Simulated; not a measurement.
Input and output of a self-consistent single point for a (100) slab of SnSe (cut from a parent of space group no. 62; 8 atoms in the cell) (unnamed code).

Computed with PBE, PAW files (plane waves; the unnamed code).

```
SnSe
1.0
    4.11387     0.00000     0.00000
    0.00000     4.68681     0.00000
    0.00000     0.00000    22.86659
Sn Se
4 4
Direct
  0.75000   0.37655   0.56042
  0.25000   0.62345   0.43958
  0.25000   0.87655   0.69388
  0.75000   0.12345   0.30612
  0.25000   0.50918   0.32126
  0.75000   0.49082   0.67874
  0.75000   0.00918   0.42445
  0.25000   0.99082   0.57555
```

Reference input (self-consistent single point, DFT, PBE, plane waves, PAW files): basis.ecutwfc = 420 eV; kpoints.mp_grid.grid = 4 3 1; hamiltonian.xc = pbe; hamiltonian.pseudopotentials = {kind: paw} (the program's default PAW files); scf.occupations.method = fermi_dirac; scf.occupations.width = 0.05 eV. This run's input differs from it in these lines:

Input for the unnamed code:
```diff
@@ -18,3 +18,3 @@
 kpoints:
-  mp_grid: { grid: [4, 3, 1] }
+  mp_grid: { grid: [13, 11, 1] }
 hamiltonian:
```

Output (repeated stretches shortened):

```
SCF iter   1: F=—  HF=-45977.646908 eV  |F-HF|=—  |Δ(HF+E_count)|=         —  Δρ=1.93e-2  dr2=3.50e0  ethr=2.88e-3  ⟨swp⟩=1.2  Hψ=16017  notcnv=0
all-band conjugate gradients solve this SCF's bands
preconditioner: auto → Resta (q_TF=auto, 2.196 Å⁻¹)
SCF iter   2: F=—  HF=-45976.776821 eV  |F-HF|=—  |Δ(HF+E_count)|=   8.70e-1  Δρ=8.13e-3  dr2=3.74e-1  ethr=2.88e-3  ⟨swp⟩=3.5  Hψ=6204  notcnv=0  defer=65
   [... lines left out ...]
SCF iter   6: F=—  HF=-45976.748898 eV  |F-HF|=—  |Δ(HF+E_count)|=   4.74e-4  Δρ=2.39e-4  dr2=3.45e-4  ethr=7.76e-6  ⟨swp⟩=2.0  Hψ=3186  notcnv=0  defer=151
SCF iter   7: F=—  HF=-45976.749051 eV  |F-HF|=—  |Δ(HF+E_count)|=   1.53e-4  Δρ=5.49e-5  dr2=1.30e-5  ethr=2.88e-7  ⟨swp⟩=2.0  Hψ=3581  notcnv=0  defer=151
SCF iter   8: F=—  HF=-45976.749086 eV  |F-HF|=—  |Δ(HF+E_count)|=   3.56e-5  Δρ=1.06e-5  dr2=8.65e-7  ethr=1.08e-8  ⟨swp⟩=2.4  Hψ=4640  notcnv=0  defer=151
SCF iter   9: F=-45976.749086 eV  HF=-45976.749086 eV  |F-HF|=2.64e-9  |Δ(HF+E_count)|=   1.59e-7  Δρ=3.56e-6  dr2=6.45e-8  ethr=8.33e-11  ⟨swp⟩=12.9  Hψ=15470  notcnv=0
SCF 1 converged in 9 iterations: F = -45976.749086 eV  dr2 = 6.45e-8
Free energy (F): -45976.749086 eV
Internal energy: -45976.749085 eV  (E = F + TS)
E sigma→0 (E₀):  -45976.749086 eV
Entropy (-TS):   -0.000001 eV (-0.000 meV/atom)
Fermi energy:    2.426197 eV
--- Forces (eV/Å), atoms counted from 1 ---
  atom   1  Sn     0.00000000     0.22499379    -0.13335852
  atom   2  Sn     0.00000000    -0.22499379     0.13335852
  atom   3  Sn     0.00000000     0.23868472    -0.02170554
  atom   4  Sn     0.00000000    -0.23868472     0.02170554
  atom   5  Se     0.00000000     0.22448751    -0.15977281
  atom   6  Se     0.00000000    -0.22448751     0.15977281
  atom   7  Se     0.00000000     0.24000178     0.00554892
  atom   8  Se     0.00000000    -0.24000178    -0.00554892
--- Stress (GPa, compression-positive) ---
        0.846309       0.000000       0.000000
        0.000000       0.660697       0.026797
        0.000000       0.026798       0.263825
  P = ⅓ Tr σ = 0.5903 GPa (5.903 kbar)
  The stress holds the Pulay correction. Without it, at fixed plane waves, as pw.x and ABINIT print it: P = 0.5843 GPa
```

The run converged in 9 iterations. Against the reference run the free energy goes up by 1.2 meV/atom, the largest force goes from 0.312 to 0.276 eV/Å and the gap on the mesh goes from 1.305 to 1.093 eV.

The starting cell comes from a database of computed structures (which also holds hypothetical and non-ambient phases and stackings), without a prior relaxation at this level. The slab is cut from that crystal, and its faces are unrelaxed. Its lattice was rescaled by up to half a per cent. Spin polarisation is off, though cut faces can carry moments; a gap of a slab can lie between surface states.

Cost on one core of a shared machine: roughly 70 s.
